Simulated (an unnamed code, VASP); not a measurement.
# MnTeS in two plane-wave programs, part 2 of 2

One calculation is typed for both programs; each brings its own data sets and cutoff. How far apart do they land? The cell is invented: As first built, before any earlier steps moved the atoms (in the runner's words): it takes the TiTeS structure with some of its atoms replaced by other elements, volume scaled by an estimate. It may not be a known or stable phase. The cell is taken from a series of VASP runs on this material, whose earlier steps may have relaxed, scaled or displaced it; both programs get it as it stands.

VASP 6.6.1 and the unnamed code.

So far: Set-up; VASP: relaxation of cell and atoms, PBEsol, DFT+U.

### Step 3. The unnamed code: relaxation of cell and atoms, PBEsol, DFT+U

Level of this step: the unnamed code beside VASP: Kohn-Sham DFT, plane waves, PBEsol, DFT+U (unnamed code).

The unnamed code runs on its default PAW (the set named soft_2) files.

The same cell, functional, mesh and smearing now go to the unnamed code, which takes its cutoff from its data sets.

Input file input.yaml:

```yaml
crystal:
  lattice:
    - [3.6540386966, 4.1e-09, 0.0]
    - [-1.8270188398, 3.1644899259, 0.0]
    - [0.0, 0.0, 5.6837838891]
  atoms:
    - { symbol: Te, position: [0.0, 0.0, 0.7044306826] }
    - { symbol: Mn, position: [0.33333333, 0.66666667, 0.0426543318], spin: 4.0 }
    - { symbol: S, position: [0.66666667, 0.33333333, 0.2529139856] }
hamiltonian:
  xc: pbesol
  pseudopotentials: { kind: paw }
  hubbard: { sites: [{ species: Mn, l: d, u_eff: 5.3 }] }
magnetization:
  spin_polarized: true
kpoints:
  mp_grid: { grid: [6, 6, 4] }
scf:
  occupations: { method: gaussian, width: 0.05 }
relax:
  f_tol: 0.01
  max_steps: 60
  cell: { stress_tol: 0.05 }
output:
  forces: true
  stress: true
```

Run with:

```
dft run input.yaml --threads 4 --pin off --max-ram 9216MiB --backend cpu --events-out ev --progress --plain --runs-dir out
```

Numbers of over 12 decimals in the logs are rounded to 6 here.

Output:

```text
Warning: the atoms were moved onto the symmetric positions of the space group found under crystal.symmetry.tolerance 1.0e-5 (fractional; no operation is sought that the atoms, as they stand in a round, miss by more than twice it, and no atom is moved by as much as it), and the run uses the moved positions. Before a round's move an operation carried an atom to 3.65e-8 Å from where it should land, the largest such dist [...]
Te: projections on atomic orbitals take those of the free atom [Kr] 4d10 5s2 5p4, of charge +0.00 (hamiltonian.pseudopotentials.projection_atoms); the dataset's partial waves leave at most 7.8e-6 of an orbital's norm unspanned inside its sphere
Mn: projections on atomic orbitals take those of the free atom [Ne] 3s2 3p6 3d5 4s2, of charge +0.00 (hamiltonian.pseudopotentials.projection_atoms); the dataset's partial waves leave at most 9.0e-7 of an orbital's norm unspanned inside its sphere
S: projections on atomic orbitals take those of the free atom [Ne] 3s2 3p4, of charge +0.00 (hamiltonian.pseudopotentials.projection_atoms); the dataset's partial waves leave at most 1.6e-7 of an orbital's norm unspanned inside its sphere
Engine: dft, aarch64-unknown-linux-gnu
Pseudopotentials: kind: paw
Pseudopotential: Te, paw, valence charge 16, recommended cutoff 420 eV (normal), Te.paw
Pseudopotential: Mn, paw, valence charge 15, recommended cutoff 420 eV (normal), Mn.paw
Pseudopotential: S, paw, valence charge 6, recommended cutoff 420 eV (normal), S.paw
Functional definition: PBEsol
  exchange = pbesol_x
  correlation = pbesol_c
Crystal: 3 atoms, lattice volume = 65.723 Å³
Basis set: ecut = 420 eV, 1255 PW (Γ), exchange–correlation on 50×50×80 points (8 copies of the dense FFT grid, shifted against one another)
Bands: 25, of which v1, the nominal top of the filled ones, is band 19 counted from 1 (18 counted from 0)
Symmetry: 6 space group operations
Space group: P3m1 (ITA 156), of the structure as read, at distance tolerance 4.0e-5 Å
Magnetic group: BNS 156.49 (UNI 1279), of the structure as read, at distance tolerance 4.0e-5 Å
k-points: 24 of 144 (time reversal used)
Non-local potential: Te, projectors of the file, l = 0: 2, l = 1: 2, l = 2: 2, l = 3: 2
Non-local potential: Mn, projectors of the file, l = 0: 3, l = 1: 2, l = 2: 3, l = 3: 1
Non-local potential: S, projectors of the file, l = 0: 2, l = 1: 2, l = 2: 2
PAW form: soft (Blöchl's): semilocal exchange-correlation on the pseudo side does not see the compensation charge
PAW frozen core: Te, regenerated for the run's functional, and the local potential with it (the file was generated under x = pbe(κ = 0.804, μ = 0.219515), c = pbe(β = 0.066725))
PAW frozen core: Mn, regenerated for the run's functional, and the local potential with it (the file was generated under x = pbe(κ = 0.804, μ = 0.219515), c = pbe(β = 0.066725))
PAW frozen core: S, regenerated for the run's functional, and the local potential with it (the file was generated under x = pbe(κ = 0.804, μ = 0.219515), c = pbe(β = 0.066725))
PAW one-centre angular grid: Te, 590 points (default); XC on 64 Gauss nodes
PAW one-centre angular grid: Mn, 590 points (default); XC on 64 Gauss nodes
PAW one-centre angular grid: S, 110 points (default); XC on 64 Gauss nodes
Initial density: superposition of atomic densities (chi_scale 0.1, normalization cell, long waves kept (reshape's long-wave potential 0.09 eV rms))
Starting moments: Σ|m| = 4 μB on 1 of 3 sites
Initial wavefunctions: pseudopotential atomic-orbital guess
Functional: x = pbesol(κ = 0.804, μ = 0.123457), c = pbesol(β = 0.046)
SCF iter   1: F=—  HF=-11655.841194 eV  |F-HF|=—  |Δ(HF+E_count)|=         —  Δρ=7.19e-2 (↑7.19e-2 ↓6.07e-2)  dr2=1.92e1  dr2_m=8.02e-2  M=3.440 μB ∫|m|=4.101 μB  β_m=0.30  ethr=3.10e-3  ⟨swp⟩=6.1  Hψ=5210  notcnv=0
preconditioner: auto → Kerker (q_TF=auto, 2.479 Å⁻¹)  [metal: Δε(μ)=0.024 eV  Ē_g=9.167 eV  σ=0.050 eV  W_gap=0.26  n_scr=22 (ndim 8)  ℏωp=20.0 eV  f_vac=0.000  D(μ)=1.31/eV (n_scr^D=2)]
spin=Collinear: Kerker preconditioning applied to the charge; magnetization (m = ρ↑ − ρ↓) channel mixes plain (no charge-response kernel on spin).
SCF iter   2: F=—  HF=-11654.060106 eV  |F-HF|=—  |Δ(HF+E_count)|=    1.78e0  Δρ=2.83e-2 (↑2.83e-2 ↓2.35e-2)  dr2=2.07e0  dr2_m=2.92e-1  M=3.635 μB ∫|m|=4.792 μB  β_m=1.00  ethr=3.10e-3  ⟨swp⟩=3.1  Hψ=2906  notcnv=0  defer=79
SCF iter   3: F=—  HF=-11653.941897 eV  |F-HF|=—  |Δ(HF+E_count)|=   1.18e-1  Δρ=1.18e-2 (↑1.18e-2 ↓9.79e-3)  dr2=9.84e-1  dr2_m=1.41e-2  M=3.542 μB ∫|m|=5.031 μB  β_m=1.00  ethr=3.10e-3  ⟨swp⟩=2.2  Hψ=1581  notcnv=0  defer=75
SCF iter   4: F=—  HF=-11653.813035 eV  |F-HF|=—  |Δ(HF+E_count)|=   1.29e-1  Δρ=6.71e-3 (↑4.72e-3 ↓6.71e-3)  dr2=5.83e-2  dr2_m=1.08e-2  M=3.542 μB ∫|m|=5.175 μB  β_m=1.00  ethr=2.66e-3  ⟨swp⟩=2.8  Hψ=1837  notcnv=0  defer=75
SCF iter   5: F=—  HF=-11653.840576 eV  |F-HF|=—  |Δ(HF+E_count)|=   2.75e-2  Δρ=3.84e-3 (↑2.76e-3 ↓3.84e-3)  dr2=3.88e-2  dr2_m=8.43e-4  M=3.542 μB ∫|m|=5.237 μB  β_m=1.00  ethr=1.57e-4  ⟨swp⟩=2.2  Hψ=1770  notcnv=0  defer=72
[...]
SCF iter   3: F=—  HF=-11653.755748 eV  |F-HF|=—  |Δ(HF+E_count)|=   2.49e-1  Δρ=1.11e-2 (↑1.11e-2 ↓9.13e-3)  dr2=5.23e-1  dr2_m=1.65e-2  M=3.525 μB ∫|m|=5.093 μB  β_m=1.00  ethr=3.10e-3  ⟨swp⟩=2.4  Hψ=1709  notcnv=0  defer=73
SCF iter   4: F=—  HF=-11653.749704 eV  |F-HF|=—  |Δ(HF+E_count)|=   6.04e-3  Δρ=5.01e-3 (↑3.78e-3 ↓5.01e-3)  dr2=1.65e-2  dr2_m=8.08e-3  M=3.531 μB ∫|m|=5.231 μB  β_m=0.30  ethr=1.41e-3  ⟨swp⟩=3.0  Hψ=1884  notcnv=0  defer=73
Mixer restart at iter 4: flushing history
spin-set hold released at iteration 4 (site moments contracting): the magnetisation degrees of freedom join the quasi-Newton model from the next iteration; the mixer history was flushed
SCF iter   5: F=—  HF=-11653.820536 eV  |F-HF|=—  |Δ(HF+E_count)|=   7.08e-2  Δρ=4.64e-3 (↑2.76e-3 ↓4.64e-3)  dr2=1.16e-2  dr2_m=6.10e-3  M=3.532 μB ∫|m|=5.263 μB  β_m=0.65  ethr=4.47e-5  ⟨swp⟩=1.7  Hψ=1576  notcnv=0  defer=71
SCF iter   6: F=—  HF=-11653.897420 eV  |F-HF|=—  |Δ(HF+E_count)|=   7.69e-2  Δρ=2.92e-3 (↑2.92e-3 ↓5.99e-4)  dr2=3.25e-3  dr2_m=1.59e-3  M=3.535 μB ∫|m|=5.354 μB  β_m=0.62  ethr=3.14e-5  ⟨swp⟩=2.1  Hψ=2286  notcnv=0  defer=73
SCF iter   7: F=—  HF=-11653.896931 eV  |F-HF|=—  |Δ(HF+E_count)|=   4.89e-4  Δρ=8.70e-4 (↑3.89e-4 ↓8.70e-4)  dr2=3.99e-4  dr2_m=2.13e-4  M=3.534 μB ∫|m|=5.363 μB  β_m=0.72  ethr=8.79e-6  ⟨swp⟩=2.0  Hψ=2393  notcnv=0  defer=74
SCF iter   8: F=—  HF=-11653.897183 eV  |F-HF|=—  |Δ(HF+E_count)|=   2.52e-4  Δρ=3.18e-4 (↑3.18e-4 ↓1.77e-4)  dr2=4.78e-5  dr2_m=2.84e-5  M=3.534 μB ∫|m|=5.369 μB  β_m=0.76  ethr=1.08e-6  ⟨swp⟩=2.3  Hψ=1750  notcnv=0  defer=74
SCF iter   9: F=—  HF=-11653.897206 eV  |F-HF|=—  |Δ(HF+E_count)|=   2.30e-5  Δρ=4.89e-5 (↑4.89e-5 ↓3.84e-5)  dr2=3.51e-6  dr2_m=4.64e-7  M=3.534 μB ∫|m|=5.371 μB  β_m=0.84  ethr=1.29e-7  ⟨swp⟩=2.5  Hψ=1883  notcnv=0  defer=74
SCF iter  10: F=—  HF=-11653.897209 eV  |F-HF|=—  |Δ(HF+E_count)|=   2.33e-6  Δρ=2.02e-5 (↑2.02e-5 ↓1.29e-5)  dr2=7.59e-7  dr2_m=3.02e-8  M=3.534 μB ∫|m|=5.372 μB  β_m=0.92  ethr=9.47e-9  ⟨swp⟩=2.1  Hψ=1563  notcnv=0  defer=74
iter 11 met the thresholds in force, and the SCF goes on: an eigenvalue changes by 0.89 meV, over its tolerance of 0.50 meV (output.eigenvalues, Limitations)
SCF iter  11: F=-11653.897209 eV  HF=-11653.897209 eV  |F-HF|=1.28e-8  |Δ(HF+E_count)|=   1.86e-7  Δρ=6.56e-6 (↑6.56e-6 ↓3.28e-6)  dr2=6.29e-8  dr2_m=3.02e-9  M=3.534 μB ∫|m|=5.372 μB  β_m=0.96  ethr=2.70e-10  ⟨swp⟩=1.5  Hψ=2962  notcnv=0
iter 12 met the thresholds in force, and the SCF goes on: an eigenvalue changes by 0.54 meV, over its tolerance of 0.50 meV (output.eigenvalues, Limitations)
SCF iter  12: F=-11653.897209 eV  HF=-11653.897209 eV  |F-HF|=7.31e-9  |Δ(HF+E_count)|=   1.42e-8  Δρ=2.61e-6 (↑2.61e-6 ↓1.79e-6)  dr2=1.08e-8  dr2_m=2.72e-10  M=3.534 μB ∫|m|=5.372 μB  β_m=1.00  ethr=1.70e-10  ⟨swp⟩=1.0  Hψ=3324  notcnv=0
Mixer restart at iter 12: flushing history
SCF iter  13: F=-11653.897209 eV  HF=-11653.897209 eV  |F-HF|=7.99e-8  |Δ(HF+E_count)|=   1.70e-8  Δρ=7.02e-6 (↑7.02e-6 ↓3.67e-6)  dr2=8.00e-8  dr2_m=2.10e-9  M=3.534 μB ∫|m|=5.372 μB  ethr=2.92e-11  ⟨swp⟩=1.0  Hψ=3404  notcnv=0
SCF 1 converged in 13 iterations: F = -11653.897209 eV  dr2 = 8.00e-8
a single-point calculation of the run's input, under the relaxation's own `scf.mixing.negative_modes` where the relaxation goes by `scf.lower_state_search: light` itself or types `scf.max_iter`, was made at the relaxed geometry, from the atoms, in 13 SCF iterations in all. It converged +0.0 meV from the relaxation's final energy, with moments (-0.42, 4.14, -0.23 Bohr magnetons, atom by atom), which does not count as lower, and the relaxation's result stands. No further magnetic order was relaxed to its end, and one can end lower (see `relax.adjacent_minimum`).
SCF converged after 6 iterations
Magnetization: 3.5337 μB (20.2669 up, 16.7331 down)
Absolute magnetization: 5.3740 μB (∫|ρ↑−ρ↓|, with the PAW one-centre terms)
Spin contamination: 0.9156 ħ² per cell (⟨S²⟩ above its minimum at these occupations)
Per-site moments (μB) at R_I (Å): [(-0.423913, 1.171995), (4.137856, 1.015343), (-0.225769, 1.015343)]
Free energy (F): -11653.897209 eV
Harris-Foulkes:  -11653.897209 eV  (|F-HF|=1.09e-11)
Internal energy: -11653.896700 eV  (E = F + TS)
E sigma→0 (E₀):  -11653.896955 eV
Entropy (-TS):   -0.000509 eV (-0.170 meV/atom)
Fermi energy:    9.473896 eV
--- Per-component energies (eV) ---
  E_band       = -563.418147
  E_kinetic    = 584.849044
  E_local      = -3782.803423  (includes V_loc(G=0)·N_el)
  E_nonlocal   = -27.894151
  E_hartree    = 1847.677219
  E_xc         = -329.568219
  E_vxc        = -332.880474  (∫ρ·V_xc dr)
  E_hubbard    = 1.311615  (on-site DFT+U / exact-exchange correction)
  E_vhub       = -11.478517  (the Hubbard potential's part of the band-sum identity)
  E_paw        = -6443.467476  (= ΣΔE_a)
  E_vpaw       = -688.564796  (= ΣTr[D̂ρ^β])
  E_aug_tail   = -0.000202  (compensation charges beyond the density's cutoff)
  E_ewald      = -3504.607522
  E_core_change = 0.606415  (= ΣΔE_core)
  E_smearing   = -0.000509  (= −TS)
  E_closure    = 0.000000  (closes the sum)
  Σ components = -11653.897209   (vs F -11653.897209, Δ=0.00e0)
--- Forces (eV/Å), atoms counted from 1 ---
  atom   1  Te    -0.00000000     0.00000000     0.00244495
  atom   2  Mn    -0.00000000     0.00000000     0.00267577
  atom   3  S      0.00000000    -0.00000000    -0.00511873
  max |Σ_I F_I| component: 1.99e-6 eV/Å
--- Stress (GPa, compression-positive) ---
       -0.012814      -0.000000      -0.000000
        0.000000      -0.012814       0.000000
       -0.000000       0.000000      -0.010736
  P = ⅓ Tr σ = -0.0121 GPa (-0.121 kbar)
--- Relaxed structure (12 steps of the walk, 8 accepted, 1 SCFs on fresh bases) ---
  F+E_penalty+E_count = -11653.89720893 eV   max|allowed force component| = 5.119e-3 eV/Å   (the final SCF, on the basis selected at the relaxed cell)
  cell:  # Å, volume = 66.0321 Å³
    - [3.759215, -2.9992396384857505e-7, 0]
    - [-1.879607, 3.255576, -4.4504540593612035e-18]
    - [0, -7.993521605489325e-18, 5.395478]
  atoms:
    - { symbol: Te, position: [-1.5628558140795196e-19, -3.1257111962190054e-19, 0.701716] }
    - { symbol: Mn, position: [0.333333, 0.666667, 0.041544] }
    - { symbol: S, position: [0.666667, 0.333333, 0.256739] }
```

Elapsed: 30 s, on 4 threads of Arm Neoverse V2, shared host; peak memory 0.5 GiB.

### Step 4. Differences

Known differences besides the potentials themselves: U acts on the PAW sphere in VASP and on atomic orbitals in the unnamed code, so only states and trends compare; both relaxations stop at a tolerance, which leaves soft axes loose, and VASP keeps its plane-wave basis; the data sets hold 37 valence electrons in the unnamed code (default PAW (the set named soft_2) files) and 25 in VASP; the cutoff is 420 eV in the unnamed code and 400 eV in VASP; the unnamed code makes its cores anew for this functional, VASP keeps those of its PBE data sets; the unnamed code adds a Pulay correction to the stress that steers its cell, VASP none; site moments are counted in spheres of each program's own size. Total energies have different zeros and are not compared.

Both answers:

| quantity | unnamed code | VASP | difference |
| --- | --- | --- | --- |
| volume (Å³) | 66.03 | 65.17 | +1.32 % |
| edge a after relaxation, in the typed setting (Å) | 3.759 | 3.731 | +0.77 % |
| edge c after relaxation, in the typed setting (Å) | 5.396 | 5.407 | -0.22 % |
| total moment (μB) | 3.53 | 3.52 | +0.01 |
| moment on Mn2 (μB) | 4.14 | 4.29 | -0.15 |
| moment on Te1 (μB) | -0.42 | -0.41 | -0.01 |
| moment on S3 (μB) | -0.23 | -0.20 | -0.02 |

The walks stopped with -0.01 GPa left in the unnamed code and -0.01 GPa in VASP; each walk ends within a tolerance, so the volume difference is uncertain by about these residues over the bulk modulus, most in soft cells.

### Step 5. Summary of results

```json
{
  "difference in volume (relaxation of cell and atoms, PBEsol, DFT+U)": "1.3 %"
}
```

In words: The difference in volume is 1.3 % (relaxation of cell and atoms, PBEsol, DFT+U). How closely two codes agree says nothing of how well the functional describes the real material.

[Lines on the potential files, build, host, timing and source positions are cut from VASP's logs without a mark.]

[Logs are printed without paths, hosts, clocks, repeated set-up lines and the standing remarks that a program may print on its own settings, such as how far it seeks lower states.]

[Hosts, paths, dates, database ids (printed as entryN), source tags and the programs' standing remarks are cut or masked in the printed files.]
